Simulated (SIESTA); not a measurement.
SIESTA run on MgO (P1, 2 atoms in the cell): self-consistent single point

Method: SIESTA with GGA PBE, numerical atomic orbitals DZP, PseudoDojo PBE standard norm-conserving potentials (rewritten from UPF to PSML).

Input as run:

```
# files in the folder: Mg.psml O.psml (PseudoDojo PBE standard)
SystemName  MgO
SystemLabel MgO

NumberOfAtoms                2
NumberOfSpecies              2
%block ChemicalSpeciesLabel
  1 12 Mg
  2 8 O
%endblock ChemicalSpeciesLabel
LatticeConstant              1.0 Ang
%block LatticeVectors
     0.000000000    2.097000000    2.097000000
     2.097000000    0.000000000    2.097000000
     2.097000000    2.097000000    0.000000000
%endblock LatticeVectors
AtomicCoordinatesFormat      Ang
%block AtomicCoordinatesAndAtomicSpecies
    -0.001753092    0.018195669   -0.012017907  1
     2.098753092    2.078804331    2.109017907  2
%endblock AtomicCoordinatesAndAtomicSpecies

XC.functional                GGA
XC.authors                   PBE
PAO.BasisSize                DZP
PAO.EnergyShift              0.01 Ry
MeshCutoff                   400 Ry
%block kgrid.MonkhorstPack
   11   0   0  0.0
    0  11   0  0.0
    0   0  11  0.0
%endblock kgrid.MonkhorstPack
OccupationFunction           FD
ElectronicTemperature        10 K

MaxSCFIterations             150
SCF.Mixer.Method             Broyden
SCF.Mixer.Weight             0.2
SCF.Mixer.History            6
SCF.DM.Tolerance             1.0E-05
Diag.ParallelOverK           true
WriteForces                  true
Charge.Mulliken              end
```

Output (repeated stretches shortened):

```
reinit: Reading from file input.fdf

reinit: System Name: MgO
reinit: System Label: MgO

coor:   Atomic-coordinates input format  =     Cartesian coordinates
coor:                                          (in Angstroms)

siesta: Atomic coordinates (Bohr) and species
siesta:     -0.00331   0.03438  -0.02271  1        1
siesta:      3.96607   3.92837   3.98547  2        2

siesta: System type = bulk

initatomlists: Number of atoms, orbitals, and projectors:      2    22    21

siesta: ******************** Simulation parameters ****************************
redata: Spin configuration                          = none
redata: Time-Reversal Symmetry                      = T
redata: Number of Atomic Species                    =        2
redata: Mesh Cutoff                                 =   400.0000 Ry
redata: Net charge of the system                    =     0.0000 |e|
redata: Min. number of SCF Iter                     =        0
redata: Max. number of SCF Iter                     =      150
redata: SCF convergence failure will abort job
redata: SCF mix quantity                            = Hamiltonian
redata: Mix DM or H after convergence               =   F
redata: Recompute H after scf cycle                 =   F
redata: Mix DM in first SCF step                    =   T
redata: No kicks to SCF
redata: DM Mixing Weight for Kicks                  =     0.5000
redata: Require Harris convergence for SCF          =   F
redata: Harris energy tolerance for SCF             =     0.000100 eV
redata: Require DM convergence for SCF              =   T
redata: DM tolerance for SCF                        =     0.000010
redata: Require EDM convergence for SCF             =   F
redata: EDM tolerance for SCF                       =     0.001000 eV
redata: Require H convergence for SCF               =   T
redata: Hamiltonian tolerance for SCF               =     0.001000 eV
redata: Require (free) Energy convergence for SCF   =   F
redata: (free) Energy tolerance for SCF             =     0.000100 eV
redata: Using DFT-D3 dispersion                     =   F
redata: Using Saved Data (generic)                  =   F
redata: Method of Calculation                       = Diagonalization
redata: Electronic Temperature                      =    10.0000 K
redata: Number of TDED substeps                     =        3
redata: Dynamics option                             = Single-point calculation
redata: Save all siesta data in one NC              =   F
redata: ***********************************************************************

%block SCF.Mixers
  Broyden
%endblock SCF.Mixers

%block SCF.Mixer.Broyden
  # Mixing method
  method broyden

  # Mixing options
  weight 0.2000
  weight.linear 0.2000
  weight.prime 0.2000
  history 6
%endblock SCF.Mixer.Broyden

DM_history_depth set to one: no extrapolation allowed by default for geometry relaxation
Size of DM history Fstack: 1
Total number of electrons:    16.000000
Total ionic charge:    16.000000

* ProcessorY, Blocksize:    1  23

* Orbital distribution balance (max,min):    22    22

 Kpoints in:          726 . Kpoints trimmed:          666

siesta: k-grid: Number of k-points = 666
siesta: k-points from Monkhorst-Pack grid
siesta: k-cutoff (effective) =    16.311 Ang
siesta: k-point supercell and displacements
siesta: k-grid:    11     0     0      0.000
siesta: k-grid:     0    11     0      0.000
siesta: k-grid:     0     0    11      0.000

diag: Algorithm                                     = D&C
diag: Parallel over k                               =   F
diag: Use parallel 2D distribution                  =   F
diag: Parallel block-size                           = 23
diag: Parallel distribution                         =     1 x     1
diag: Used triangular part                          = Lower
diag: Absolute tolerance                            =  0.100E-15
diag: Orthogonalization factor                      =  0.100E-05
diag: Memory factor                                 =  1.0000

superc: Internal auxiliary supercell:     7 x     7 x     7  =     343
superc: Number of atoms, orbitals, and projectors:    686   7546   7203

                        Single-point calculation

superc: Internal auxiliary supercell:     7 x     7 x     7  =     343
superc: Number of atoms, orbitals, and projectors:    686   7546   7203

outcell: Unit cell vectors (Ang):
        0.000000    2.097000    2.097000
        2.097000    0.000000    2.097000
        2.097000    2.097000    0.000000

outcell: Cell vector modules (Ang)   :    2.965606    2.965606    2.965606
outcell: Cell angles (23,13,12) (deg):     60.0000     60.0000     60.0000
outcell: Cell volume (Ang**3)        :     18.4427
new_DM -- step:     1
Initializing Density Matrix...

Attempting to read DM from file... Failed...
DM filled with atomic data:

InitMesh: MESH = 30 x 30 x 30 = 27000
InitMesh: Mesh cutoff (required, used) =   400.000   424.237 Ry

stepf: Fermi-Dirac step function

        iscf     Eharris(eV)        E_KS(eV)     FreeEng(eV)     dDmax    Ef(eV) dHmax(eV)
   scf:    1    -2059.886939    -2066.913764    -2066.913764  1.271556 -7.335433  7.263114
   scf:    2    -2068.707216    -2067.917819    -2067.917819  0.163773 -7.961520  3.499623
   scf:    3    -2068.330127    -2068.230703    -2068.230703  0.175390 -5.622338  1.347319
   scf:    4    -2068.240083    -2068.237137    -2068.237137  0.030639 -3.082420  0.200938
   scf:    5    -2068.238384    -2068.238106    -2068.238106  0.014594 -3.175134  0.010613
   scf:    6    -2068.238117    -2068.238112    -2068.238112  0.000238 -3.174610  0.006764
   scf:    7    -2068.238106    -2068.238109    -2068.238109  0.000434 -3.173896  0.013068
   scf:    8    -2068.238119    -2068.238116    -2068.238116  0.000598 -3.172458  0.001546
   scf:    9    -2068.238116    -2068.238116    -2068.238116  0.000083 -3.172066  0.000696
   scf:   10    -2068.238116    -2068.238116    -2068.238116  0.000028 -3.172003  0.000370
   scf:   11    -2068.238116    -2068.238116    -2068.238116  0.000017 -3.171906  0.000238
   scf:   12    -2068.238116    -2068.238116    -2068.238116  0.000009 -3.171848  0.000156

SCF Convergence by DM+H criterion
max |DM_out - DM_in|         :     0.0000093545
max |H_out - H_in|      (eV) :     0.0001564582
SCF cycle converged after 12 iterations

Using DM_out to compute the final energy and forces

siesta: E_KS(eV) =            -2068.2381

siesta: E_KS - E_eggbox =     -2068.2381

siesta: Atomic forces (eV/Ang):
     1    0.031270   -0.321500    0.210746
     2   -0.024175    0.250694   -0.164187
   Tot    0.007096   -0.070806    0.046559
   Max    0.321500
   Res    0.199642    sqrt( Sum f_i^2 / 3N )
   Max    0.321500    constrained

Stress tensor Voigt[x,y,z,yz,xz,xy] (kbar):      -68.27      -70.87      -68.57       -1.90       -0.54       -0.86
(Free)E + p*V (eV/cell)    -2067.4411
Target enthalpy (eV/cell)    -2068.2381

siesta: Program's energy decomposition (eV):
siesta: Ebs     =      -545.223731
siesta: Eions   =      2628.538827
siesta: Ena     =       215.724921
siesta: Ekin    =      1231.162170
siesta: Enl     =      -561.482310
siesta: Eso     =         0.000000
siesta: Edftu   =         0.000000
siesta: DEna    =         7.059326
siesta: DUscf   =         0.814783
siesta: DUext   =         0.000000
siesta: Ex      =      -313.853768
siesta: Ec      =       -19.124410
siesta: Exc     =      -332.978178
siesta: Eharris =     -2068.238116
siesta: Etot    =     -2068.238116
siesta: FreeEng =     -2068.238116

siesta: Atomic forces (eV/Ang):
siesta:      1    0.031270   -0.321500    0.210746
siesta:      2   -0.024175    0.250694   -0.164187
siesta: ----------------------------------------
siesta:    Tot    0.007096   -0.070806    0.046559

siesta: Stress tensor (static) (eV/Ang**3):
siesta:    -0.042613   -0.000538   -0.000340
siesta:    -0.000538   -0.044231   -0.001188
siesta:    -0.000340   -0.001188   -0.042799

siesta: Cell volume =         18.442733 Ang**3

siesta: Pressure (static):
siesta:                Solid            Molecule  Units
siesta:           0.00047066          0.00044435  Ry/Bohr**3
siesta:           0.04321437          0.04079825  eV/Ang**3
siesta:          69.23705543         65.36599632  kBar

mulliken: Atomic and Orbital Populations:

Species: Mg
Atom  Qatom  Qorb
               2s      3s      3s      2py     2pz     2px     3py     3pz
               3px
   1  9.042   1.978   0.831  -0.296   2.026   2.026   2.026   0.150   0.151
              0.151

Species: O
Atom  Qatom  Qorb
               2s      2s      2py     2pz     2px     2py     2pz     2px
               3Pdxy   3Pdyz   3Pdz2   3Pdxz   3Pdx2-y2
   2  6.958   1.681   0.023   2.137   2.137   2.137  -0.392  -0.392  -0.392
              0.003   0.003   0.005   0.003   0.005

mulliken: Qtot =       16.000

Mulliken Atomic Populations:
Atom #   charge [q] valence [e]  Species
     1     0.957655    9.042345  Mg
     2    -0.957655    6.957655  O
 Total    -0.000000
```

The run converged in 12 iterations.

The starting cell comes from a database of computed structures (which also holds hypothetical and non-ambient phases and stackings), without a prior relaxation at this level. Its atoms were displaced at random from the sites of space group no. 225. Values carry the incompleteness of an atom-centred basis. With a pressure of about 7 GPa the cell is away from its equilibrium volume at this level.
